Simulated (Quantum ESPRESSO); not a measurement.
A self-consistent single point of Ti (P6_3/mmc, 4 atoms in the cell) with Quantum ESPRESSO

Level of theory: LDA (PZ), GBRV 1.5 ultrasoft (LDA) pseudopotentials (plane waves; Quantum ESPRESSO 7.5).

This input was run:

```fortran
&control
 calculation = 'scf',
 prefix = 'Ti',
 outdir = './tmp',
 pseudo_dir = './',
 tprnfor = .true.,
 tstress = .true.,
/
&system
 ibrav = 0,
 celldm(1) = 5.593912161,
 nat = 4,
 ntyp = 1,
 ecutwfc = 50,
 ecutrho = 400,
 occupations = 'smearing',
 smearing = 'mp',
 degauss = 0.0073499,
/
&electrons
 conv_thr = 1.0e-11,
/
ATOMIC_SPECIES
Ti    47.8670  ti_lda_v1.4.uspp.F.UPF
CELL_PARAMETERS alat
   1.000000000     0.000000000     0.000000000
  -0.500000000     0.866025404     0.000000000
   0.000000000     0.000000000     3.217506195
ATOMIC_POSITIONS crystal
Ti    0.000000000    0.000000000    0.000000000
Ti    0.000000000    0.000000000    0.500000000
Ti    0.333333333    0.666666667    0.250000000
Ti    0.666666667    0.333333333    0.750000000
K_POINTS automatic
12 12 3  0 0 0
```

The program printed (abridged):

```
     Message from routine setup:
     using ibrav=0 with symmetry is DISCOURAGED, use correct ibrav instead
     G-vector sticks info
     --------------------
     sticks:   dense  smooth     PW     G-vecs:    dense   smooth      PW
     Sum         859     433    127                65917    23361    3891

     bravais-lattice index     =            0
     lattice parameter (alat)  =       5.5939  a.u.
     unit-cell volume          =     487.7496 (a.u.)^3
     number of atoms/cell      =            4
     number of atomic types    =            1
     number of electrons       =        48.00
     number of Kohn-Sham states=           29
     kinetic-energy cutoff     =      50.0000  Ry
     charge density cutoff     =     400.0000  Ry
     scf convergence threshold =      1.0E-11
     mixing beta               =       0.7000
     number of iterations used =            8  plain     mixing
     Exchange-correlation=  SLA  PZ   NOGX NOGC
                           (   1   1   0   0   0   0   0)

     crystal axes: (cart. coord. in units of alat)
               a(1) = (   1.000000   0.000000   0.000000 )
               a(2) = (  -0.500000   0.866025   0.000000 )
               a(3) = (   0.000000   0.000000   3.217506 )

     reciprocal axes: (cart. coord. in units 2 pi/alat)
               b(1) = (  1.000000  0.577350 -0.000000 )
               b(2) = (  0.000000  1.154701  0.000000 )
               b(3) = (  0.000000 -0.000000  0.310800 )

     ./ti_lda_v1.4.uspp.F.UPF
     Pseudo is Ultrasoft + core correction, Zval = 12.0
     Using radial grid of  851 points,  6 beta functions with:
     Q(r) pseudized with  6 coefficients,  rinner =    1.000   1.000   1.000
                                                       1.000   1.000

     atomic species   valence    mass     pseudopotential
     Ti               12.00    47.86700     Ti( 1.00)

     24 Sym. Ops., with inversion, found (12 have fractional translation)

   Cartesian axes

     site n.     atom                  positions (alat units)
         1        Ti     tau(   1) = (   0.0000000   0.0000000   0.0000000  )
         2        Ti     tau(   2) = (   0.0000000   0.0000000   1.6087531  )
         3        Ti     tau(   3) = (  -0.0000000   0.5773503   0.8043765  )
         4        Ti     tau(   4) = (   0.5000000   0.2886751   2.4131296  )

     number of k points=    38  Methfessel-Paxton smearing, width (Ry)=  0.0073
                       cart. coord. in units 2pi/alat
        k(    1) = (   0.0000000   0.0000000   0.0000000), wk =   0.0046296
        k(    2) = (   0.0000000   0.0000000   0.1035999), wk =   0.0092593
        k(    3) = (   0.0000000   0.0962250   0.0000000), wk =   0.0277778
   [... 35 lines left out ...]

     Dense  grid:    65917 G-vectors     FFT dimensions: (  36,  36, 120)

     Smooth grid:    23361 G-vectors     FFT dimensions: (  25,  25,  90)

     Initial potential from superposition of free atoms

     starting charge      43.9999, renormalised to      48.0000

     negative rho (up, down):  2.453E-03 0.000E+00

     Self-consistent Calculation

     iteration #  1     ecut=    50.00 Ry     beta= 0.70
     Davidson diagonalization with overlap
     ethr =  1.00E-02,  avg # of iterations =  4.8

     negative rho (up, down):  2.728E-03 0.000E+00

     total energy              =    -475.91852955 Ry
     estimated scf accuracy    <       2.52962862 Ry

     iteration #  2     ecut=    50.00 Ry     beta= 0.70
     Davidson diagonalization with overlap
     ethr =  5.27E-03,  avg # of iterations =  3.3

     negative rho (up, down):  1.821E-03 0.000E+00

     total energy              =    -476.45518381 Ry
     estimated scf accuracy    <       1.54310509 Ry

     iteration #  3     ecut=    50.00 Ry     beta= 0.70
     Davidson diagonalization with overlap
     ethr =  3.21E-03,  avg # of iterations =  4.6

     negative rho (up, down):  1.756E-03 0.000E+00

     total energy              =    -476.56748927 Ry
     estimated scf accuracy    <       6.79786987 Ry

   [... 17 blocks of this kind left out ...]

     iteration # 21     ecut=    50.00 Ry     beta= 0.70
     Davidson diagonalization with overlap
     ethr =  4.81E-13,  avg # of iterations =  4.2

     negative rho (up, down):  1.647E-03 0.000E+00

     total energy              =    -476.92304418 Ry
     estimated scf accuracy    <          1.2E-11 Ry

     iteration # 22     ecut=    50.00 Ry     beta= 0.70
     Davidson diagonalization with overlap
     ethr =  1.00E-13,  avg # of iterations =  2.8

     negative rho (up, down):  1.647E-03 0.000E+00

     End of self-consistent calculation

          k = 0.0000 0.0000 0.0000 (  2909 PWs)   bands (ev):

   -43.8334 -43.7819 -43.7685 -43.7164 -20.6729 -20.3867 -20.3431 -20.1231
   -20.1231 -20.0972 -20.0972 -20.0534 -20.0534 -20.0454 -20.0272 -20.0272
     6.4331   8.1829   8.2187   9.8734  12.4848  12.4971  13.0285  13.0285
    13.1060  13.1060  13.1153  13.2424  13.3886

          k = 0.0000 0.0000 0.1036 (  2926 PWs)   bands (ev):

   -43.8257 -43.8049 -43.7453 -43.7242 -20.6325 -20.5214 -20.2055 -20.1181
   -20.1181 -20.1059 -20.1059 -20.0887 -20.0447 -20.0447 -20.0322 -20.0322
     6.6539   7.2824   9.1452   9.7245  12.4186  12.7892  12.8095  13.0921
    13.0926  13.1179  13.1670  13.1670  13.3009

   [... 36 blocks of this kind left out ...]

     the Fermi energy is    12.4029 ev

!    total energy              =    -476.92304418 Ry
     estimated scf accuracy    <          7.4E-12 Ry
     smearing contrib. (-TS)   =      -0.00011114 Ry
     internal energy E=F+TS    =    -476.92293304 Ry

     The total energy is F=E-TS. E is the sum of the following terms:
     one-electron contribution =    -169.21429739 Ry
     hartree contribution      =      98.99545829 Ry
     xc contribution           =     -71.22937900 Ry
     ewald contribution        =    -335.47471494 Ry

     convergence has been achieved in  22 iterations

     negative rho (up, down):  1.647E-03 0.000E+00

     Forces acting on atoms (cartesian axes, Ry/au):

     atom    1 type  1   force =     0.00000000    0.00000000   -0.00000000
   [... zero for the other atoms too ...]

     Total force =     0.000000     Total SCF correction =     0.000000

     negative rho (up, down):  1.647E-03 0.000E+00
          total   stress  (Ry/bohr**3)                   (kbar)     P=     -114.27
  -0.00074938   0.00000000   0.00000000         -110.24        0.00        0.00
   0.00000000  -0.00074938   0.00000000            0.00     -110.24        0.00
   0.00000000   0.00000000  -0.00083163            0.00        0.00     -122.34

   JOB DONE.
```

The run converged in 22 iterations.

The starting cell was generated: these elements placed on a structure prototype, without a prior relaxation; it need not be a known phase or ordering of this composition. Its lattice was rescaled by a random factor within 2.5 % of one. Spin polarisation is off. With a pressure of about -11 GPa the cell is away from its equilibrium volume at this level.

Cost on one core of a shared machine: roughly 3 min.
